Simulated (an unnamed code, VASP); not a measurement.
# ZnGe: VASP beside the unnamed code, part 2 of 2

Wanted: the spread between two codes on one cell, functional and k mesh. The cell is invented: As first built, before any earlier steps moved the atoms: it takes the TiZn structure with some of its atoms replaced by other elements, volume scaled by an estimate. It may not be a known or stable phase. The cell comes out of the VASP series on this material, whose earlier steps may have relaxed, scaled or displaced it; both programs get it as it stands.

VASP 6.6.1 and the unnamed code.

So far: Set-up; VASP: band structure, HSE03.

**3. The unnamed code: band structure, HSE03**

Level of this step: the unnamed code beside VASP: Kohn-Sham DFT, plane waves, HSE03 (unnamed code).

The unnamed code runs on its default PAW (the set named soft_2) files.

The same cell, functional, mesh and smearing now go to the unnamed code, which takes its cutoff from its data sets.

Input file input.yaml:

```yaml
crystal:
  lattice:
    - [3.2898053742, 0.0, 0.0]
    - [0.0, 3.2898053742, 0.0]
    - [0.0, 0.0, 3.2898053742]
  atoms:
    - { symbol: Ge, position: [0.5, 0.5, 0.5] }
    - { symbol: Zn, position: [0.0, 0.0, 0.0] }
hamiltonian:
  xc: { exchange: pbe, correlation: pbe, exx: { coeff: 0.25, omega: 0.3 } }
  pseudopotentials: { kind: paw }
kpoints:
  mp_grid: { grid: [4, 4, 4] }
  band_path:
    path:
      - [0.0, 0.0, 0.0]
      - [0.0, 0.27778, 0.0]
      - [0.0, 0.5, 0.0]
      - [0.33333, 0.5, 0.0]
      - [0.44444, 0.44444, 0.0]
      - [0.16667, 0.16667, 0.0]
      - [0.11111, 0.11111, 0.11111]
      - [0.38889, 0.38889, 0.38889]
      - [0.38889, 0.5, 0.38889]
      - [0.05556, 0.5, 0.05556]
      - [0.5, 0.5, 0.16667]
      - [0.5, 0.5, 0.5]
    npoints: 1
scf:
  occupations: { method: gaussian, width: 0.02 }
  n_extra_bands: 7
output:
  forces: true
  stress: true
  eigenvalues: true
  write_density: true
  write_potential: true
  elf: true
  volumetric_format: npy
```

The run is started by

```sh
dft run input.yaml --threads 4 --pin off --max-ram 9216MiB --backend cpu --events-out ev --progress --plain --runs-dir out
```

Numbers of over 12 decimals in the logs are rounded to 6 here.

What it wrote:

```text
Warning: output.stress: scf.convergence.dr2_threshold = 1e-7 eV (the SCF's general default) is looser than the 2e-10 eV advised for a printed stress (1e-10 eV for each atom of the cell: 2). What an SCF threshold leaves in a stress goes as its square root, and in the free energy as the threshold itself, and one threshold admits the most on a small cell: [figures from the program's tests cut] Set scf.convergence.dr2_threshold to 2e-10 eV or tighter. The threshold is an SCF's pass mark: one that does not reach it within its budget of iterations ends unconverged, or closes short of it on a stop that the run arms, and scf.convergence.dr2_threshold's page says what that costs each kind of run
Warning: output.stress: scf.exx.energy_threshold = 1e-6 eV is looser than the 2e-8 eV advised for a stress under a hybrid functional (1e-8 eV for each atom of the cell: 2). Every SCF of the exchange loop can meet its threshold on dr2 while the loop round them stops early: no threshold on dr2 bounds what that leaves in the stress. Set scf.exx.energy_threshold to 2e-8 eV or tighter. The threshold is the loop's pass mark: a loop that does not reach it within its budget of cycles ends unconverged, and scf.exx.energy_threshold's page has the law
scf.n_extra_bands = 7 over 13 filled bands (N_el = 26.0): the run solves 20 bands
Engine: dft, aarch64-unknown-linux-gnu
Pseudopotentials: kind: paw
Pseudopotential: Ge, paw, valence charge 14, recommended cutoff 420 eV (normal), Ge.paw
Pseudopotential: Zn, paw, valence charge 12, recommended cutoff 420 eV (normal), Zn.paw
Functional definition: unnamed
  parameter a_1 = 0.25
  parameter omega_1 = 0.3/angstrom
  exchange = pbe_x + (-a_1)*pbe_x_sr(omega_1) + a_1*exact_x_sr(omega_1)
  correlation = pbe_c
Crystal: 2 atoms, lattice volume = 35.605 Å³
Basis set: ecut = 420 eV, 739 PW (Γ), exchange–correlation on 48×48×48 points (8 copies of the dense FFT grid, shifted against one another)
Bands: 20, of which v1, the nominal top of the filled ones, is band 13 counted from 1 (12 counted from 0)
Symmetry: 48 space group operations
Space group: Pm-3m (ITA 221), of the structure as read, at distance tolerance 3.3e-5 Å
k-points: 10 of 64
Non-local potential: Ge, projectors of the file, l = 0: 2, l = 1: 2, l = 2: 3, l = 3: 1
Non-local potential: Zn, projectors of the file, l = 0: 2, l = 1: 2, l = 2: 3, l = 3: 1
PAW form: soft (Blöchl's): semilocal exchange-correlation on the pseudo side does not see the compensation charge
PAW frozen core: Ge, regenerated for the run's functional, and the local potential with it (the file was generated under x = pbe(κ = 0.804, μ = 0.219515), c = pbe(β = 0.066725))
PAW frozen core: Zn, regenerated for the run's functional, and the local potential with it (the file was generated under x = pbe(κ = 0.804, μ = 0.219515), c = pbe(β = 0.066725))
PAW one-centre angular grid: Ge, 590 points (default); XC on 64 Gauss nodes
PAW one-centre angular grid: Zn, 590 points (default); XC on 64 Gauss nodes
Initial density: superposition of atomic densities (neutral atoms: chi_scale 0, normalization atom), corrected by the library's trained network
Initial wavefunctions: pseudopotential atomic-orbital guess
Functional: x = pbe(κ = 0.804, μ = 0.219515), c = pbe(β = 0.066725), warm-up for x = pbe(κ = 0.804, μ = 0.219515) + 0.25 (exact − pbe) at short range (hse, ω = 0.3 Å⁻¹), c = pbe(β = 0.066725)
SCF iter   1: F=—  HF=-7613.643236 eV  |F-HF|=—  |Δ(HF+E_count)|=         —  Δρ=3.54e-3  dr2=1.90e-3  ethr=1.77e-3  ⟨swp⟩=9.0  Hψ=876  notcnv=0
preconditioner: auto → none  [insulator: Δε(μ)=0.187 eV  Ē_g=21.159 eV  σ=0.020 eV  W_gap=0.58  n_scr=6 (ndim 8)  ℏωp=31.7 eV  f_vac=0.000  D(μ)=10.35/eV (n_scr^D=250)]
SCF iter   2: F=—  HF=-7613.642836 eV  |F-HF|=—  |Δ(HF+E_count)|=   4.00e-4  Δρ=9.04e-4  dr2=4.14e-4  ethr=7.30e-6  ⟨swp⟩=4.7  Hψ=558  notcnv=0  defer=2
SCF iter   3: F=—  HF=-7613.642673 eV  |F-HF|=—  |Δ(HF+E_count)|=   1.63e-4  Δρ=8.67e-4  dr2=1.03e-4  ethr=1.59e-6  ⟨swp⟩=4.0  Hψ=473  notcnv=0
SCF iter   4: F=—  HF=-7613.642660 eV  |F-HF|=—  |Δ(HF+E_count)|=   1.34e-5  Δρ=4.10e-4  dr2=2.29e-5  ethr=3.96e-7  ⟨swp⟩=2.0  Hψ=330  notcnv=0
iter 5 solved again at ethr=1.60e-9 eV; its pass at ethr=8.79e-8 eV (dr2=4.16e-7 eV) is discarded
SCF iter   5: F=—  HF=-7613.642659 eV  |F-HF|=—  |Δ(HF+E_count)|=   8.24e-7  Δρ=3.50e-5  dr2=3.86e-7  ethr=1.60e-9  ⟨swp⟩=3.0  Hψ=771  notcnv=0
SCF iter   6: F=—  HF=-7613.642659 eV  |F-HF|=—  |Δ(HF+E_count)|=   3.19e-7  Δρ=2.52e-5  dr2=1.32e-7  ethr=1.49e-9  ⟨swp⟩=3.0  Hψ=397  notcnv=0
SCF iter   7: F=—  HF=-7613.642659 eV  |F-HF|=—  |Δ(HF+E_count)|=   3.22e-8  Δρ=1.30e-5  dr2=3.21e-8  ethr=5.09e-10  ⟨swp⟩=2.0  Hψ=330  notcnv=0
SCF iter   8: F=-7613.642659 eV  HF=-7613.642659 eV  |F-HF|=9.91e-11  |Δ(HF+E_count)|=   5.58e-9  Δρ=9.62e-7  dr2=1.60e-10  ethr=1.24e-10  ⟨swp⟩=3.0  Hψ=377  notcnv=0
SCF 1 converged in 8 iterations: F = -7613.642659 eV  dr2 = 1.60e-10
  greatest PAW one-centre occupation: 0.998 electrons in one spin orbital (limit 2), on the Ge atom at site 0 (counted from 0), in its partial waves of l = 2
Initial density: handed on by an earlier stage of this run
Initial wavefunctions: those handed on with the density
Functional: x = pbe(κ = 0.804, μ = 0.219515) + 0.25 (exact − pbe) at short range (hse, ω = 0.3 Å⁻¹), c = pbe(β = 0.066725)
Exchange kernel: α = 0.2500, screened, ω = 0.3000 Å⁻¹, Wigner–Seitz truncation, v(0) = 501.3278 eV·Å³, q-mesh 4×4×4, nearest image of the exchange supercell L = 13.16 Å, pair-density grid 15×15×15, without the augmentation charges, whose exchange is taken in its separable form by FFT convolution over the k-point mesh (sized by the pseudopotential files, 24×24×24 at the most), smooth part of the exact exchange by density-matrix convolution
Frozen-core exchange: fock
iter 1 solved again at ethr=3.94e-4 eV; its pass at ethr=1.00e-1 eV (dr2=1.02e-1 eV) is discarded
[...]
preconditioner: auto → none  [insulator: Δε(μ)=0.291 eV  Ē_g=24.241 eV  σ=0.020 eV  W_gap=0.58  n_scr=6 (ndim 8)  ℏωp=31.7 eV  f_vac=0.000  D(μ)=10.35/eV (n_scr^D=250)]
[...]
SCF iter   6: F=-7614.299833 eV  HF=-7614.299833 eV  |F-HF|=2.06e-7  |Δ(HF+E_count)|=   2.86e-6  Δρ=2.09e-5  dr2=5.24e-8  ethr=3.11e-8  ⟨swp⟩=3.5  Hψ=394  notcnv=0
SCF 2 converged in 6 iterations: F = -7614.299833 eV  dr2 = 5.24e-8
hybrid outer 1: dexx = +6.541e-3 eV, tail = 6.81e-3 eV
Exchange kernel: α = 0.2500, screened, ω = 0.3000 Å⁻¹, Wigner–Seitz truncation, v(0) = 501.3278 eV·Å³, q-mesh 4×4×4, nearest image of the exchange supercell L = 13.16 Å, pair-density grid 15×15×15, without the augmentation charges, whose exchange is taken in its separable form by FFT convolution over the k-point mesh (sized by the pseudopotential files, 24×24×24 at the most), smooth part of the exact exchange by density-matrix convolution
Frozen-core exchange: fock
SCF iter   1: F=—  HF=-7614.307018 eV  |F-HF|=—  |Δ(HF+E_count)|=         —  Δρ=1.44e-3  dr2=3.06e-4  ethr=1.31e-4  ⟨swp⟩=2.0  Hψ=400  notcnv=0
preconditioner: auto → none  [insulator: Δε(μ)=0.285 eV  Ē_g=23.920 eV  σ=0.020 eV  W_gap=0.58  n_scr=6 (ndim 8)  ℏωp=31.7 eV  f_vac=0.000  D(μ)=10.35/eV (n_scr^D=250)]
SCF iter   2: F=—  HF=-7614.306904 eV  |F-HF|=—  |Δ(HF+E_count)|=   1.14e-4  Δρ=2.61e-4  dr2=1.56e-5  ethr=1.15e-6  ⟨swp⟩=3.4  Hψ=490  notcnv=0
SCF iter   3: F=-7614.306903 eV  HF=-7614.306903 eV  |F-HF|=1.40e-7  |Δ(HF+E_count)|=   4.47e-7  Δρ=3.71e-5  dr2=5.61e-6  ethr=3.91e-8  ⟨swp⟩=2.1  Hψ=331  notcnv=0
SCF 3 stopped early in 3 iterations: F = -7614.306903 eV  dr2 = 5.61e-6
hybrid outer 2: dexx = +4.932e-5 eV, tail = 1.33e-5 eV, Δε = 2.89e-2 eV (about 3.39e-3 eV left of the loop's levels)
Exchange kernel: α = 0.2500, screened, ω = 0.3000 Å⁻¹, Wigner–Seitz truncation, v(0) = 501.3278 eV·Å³, q-mesh 4×4×4, nearest image of the exchange supercell L = 13.16 Å, pair-density grid 15×15×15, without the augmentation charges, whose exchange is taken in its separable form by FFT convolution over the k-point mesh (sized by the pseudopotential files, 24×24×24 at the most), smooth part of the exact exchange by density-matrix convolution
Frozen-core exchange: fock
SCF iter   1: F=—  HF=-7614.306951 eV  |F-HF|=—  |Δ(HF+E_count)|=         —  Δρ=1.31e-4  dr2=2.84e-6  ethr=2.56e-7  ⟨swp⟩=3.9  Hψ=490  notcnv=0
preconditioner: auto → none  [insulator: Δε(μ)=0.284 eV  Ē_g=23.903 eV  σ=0.020 eV  W_gap=0.58  n_scr=6 (ndim 8)  ℏωp=31.7 eV  f_vac=0.000  D(μ)=10.35/eV (n_scr^D=250)]
SCF iter   2: F=—  HF=-7614.306950 eV  |F-HF|=—  |Δ(HF+E_count)|=   1.40e-6  Δρ=2.13e-5  dr2=4.44e-7  ethr=9.52e-9  ⟨swp⟩=3.5  Hψ=445  notcnv=0
SCF iter   3: F=—  HF=-7614.306950 eV  |F-HF|=—  |Δ(HF+E_count)|=   5.47e-9  Δρ=2.49e-6  dr2=3.68e-7  ethr=2.99e-10  ⟨swp⟩=2.8  Hψ=340  notcnv=0
SCF iter   4: F=—  HF=-7614.306958 eV  |F-HF|=—  |Δ(HF+E_count)|=   7.85e-6  Δρ=1.78e-5  dr2=7.68e-8  ethr=5.31e-12  ⟨swp⟩=5.0  Hψ=756  notcnv=0
SCF iter   5: F=—  HF=-7614.306958 eV  |F-HF|=—  |Δ(HF+E_count)|=   6.74e-8  Δρ=1.81e-6  dr2=2.08e-9  ethr=5.31e-12  ⟨swp⟩=4.0  Hψ=521  notcnv=0
SCF iter   6: F=-7614.306958 eV  HF=-7614.306958 eV  |F-HF|=2.91e-10  |Δ(HF+E_count)|=   1.84e-9  Δρ=3.62e-6  dr2=3.74e-9  ethr=2.20e-12  ⟨swp⟩=4.0  Hψ=514  notcnv=0
SCF 4 converged in 6 iterations: F = -7614.306958 eV  dr2 = 3.74e-9
  Residual-converged pass: ⟨swp⟩=1.2  Hψ=203  notcnv=0  max |occ|·‖R‖ = 2.1e-6 eV (tolerance 2.4e-6 eV)  dr2=3.74e-9  dr2_onsite=3.26e-9  max |Δocc| = 0.0e0
hybrid outer 3: dexx = +6.123e-7 eV, tail = 1.63e-8 eV, Δε = 3.43e-3 eV (about 1.41e-4 eV left of the loop's levels)
NSCF: frozen V_eff on 12 k-points
hybrid SCF converged: 3 outer / 15 inner (+8 warm-up), last move |dexx| = 6.12e-7 eV, tail = 1.63e-8 eV
Stability not checked: this state was not tested for a lower state beside it, because the functional holds exact exchange (a hybrid, or Hartree-Fock), whose exchange loop this test does not read (fock_operator; see scf.lower_state_search)
Free energy (F): -7614.306958 eV
Frozen-core exchange: fock
Harris-Foulkes:  -7614.306958 eV  (|F-HF|=2.91e-10)
Internal energy: -7614.304888 eV  (E = F + TS)
E sigma→0 (E₀):  -7614.305923 eV
Entropy (-TS):   -0.002069 eV (-1.035 meV/atom)
Fermi energy:    9.877506 eV
--- Per-component energies (eV) ---
  E_band       = -134.185066
  E_kinetic    = 238.795670
  E_local      = -3735.155160  (includes V_loc(G=0)·N_el)
  E_nonlocal   = 1032.880213
  E_hartree    = 1609.180683
  E_xc         = -171.998271
  E_vxc        = -94.436812  (∫ρ·V_xc dr)
  E_exx        = -91.041130  (= α·E_x^exact, valence–valence)
  E_paw        = -3796.274008  (= ΣΔE_a)
  E_vpaw       = -612.550879  (= ΣTr[D̂ρ^β])
  E_aug_tail   = -0.000009  (compensation charges beyond the density's cutoff)
  E_ewald      = -2700.928461
  E_core_change = 0.235585  (= ΣΔE_core)
  E_smearing   = -0.002069  (= −TS)
  E_closure    = 0.000000  (closes the sum)
  Σ components = -7614.306958   (vs F -7614.306958, Δ=0.00e0)
--- Forces (eV/Å), atoms counted from 1 ---
  atom   1  Ge     0.00000000     0.00000000     0.00000000
  atom   2  Zn    -0.00000000    -0.00000000     0.00000000
  max |Σ_I F_I| component: 4.86e-30 eV/Å
--- Stress (GPa, compression-positive) ---
       -1.214210      -0.000000       0.000000
       -0.000000      -1.214210       0.000000
        0.000000       0.000000      -1.214210
  P = ⅓ Tr σ = -1.2142 GPa (-12.142 kbar)
--- Band table (eV; the first three rows and the last of 10) ---
  k-point 0: bands = [... 9 lower, 1.1812, 1.1812, 11.8486, 11.8486, 11.8486, 12.8624, 16.7144, 16.7144, ... 3 higher]
  k-point 1: bands = [... 9 lower, 1.1067, 1.1858, 6.6371, 12.8511, 12.8511, 14.7562, 17.4257, 21.0329, ... 3 higher]
  k-point 2: bands = [... 9 lower, 1.0351, 1.1905, 3.1342, 14.6857, 14.6857, 16.6542, 17.8099, 17.8099, ... 3 higher]
  k-point 9: bands = [... 9 lower, 1.3020, 4.5946, 9.4829, 9.4829, 9.4829, 11.3817, 11.3817, 11.3817, ... 3 higher]
```

Elapsed: 19 s, on 4 threads of Arm Neoverse V2, shared host; peak memory 0.69 GiB.

Reading the cycles: dr2 is the Hartree energy of the density residual (eV), the measure of convergence; HF is the Harris–Foulkes estimate of the energy, which meets the free energy F at convergence.

**4. Differences**

Known differences besides the PAW data sets themselves: exact exchange at q = 0 is treated differently, which shows on coarse meshes; VASP keeps PBE cores, the unnamed code makes them for the functional; the cutoff is 420 eV in the unnamed code and 410 eV in VASP; VASP takes a coarser grid for exact exchange (PRECFOCK = Fast). Total energies have different zeros and are not compared.

Levels from 3 eV below to 2 eV above the Fermi level differ by 5 meV r.m.s. and 11 meV at most; each VASP level is matched to the nearest of the unnamed code, which flatters the figure a little.

**5. Outcome**

| Quantity | Value |
| --- | --- |
| r.m.s. difference of levels near the Fermi level (band structure, HSE03) | 4.8 meV |

The r.m.s. difference of levels near the Fermi level is 4.8 meV (band structure, HSE03), within the 80 meV picked in this series as the mark of a large difference. How closely two codes agree says nothing of how well the functional describes the real material.

[Lines on the potential files, build, host, timing and source positions are cut from VASP's logs without a mark.]

[Logs are printed without paths, hosts, clocks, repeated set-up lines and the standing remarks that a program may print on its own settings, such as how far it seeks lower states.]

[Hosts, paths, dates, database ids (printed as entryN), source tags and the programs' standing remarks are cut or masked in the printed files.]
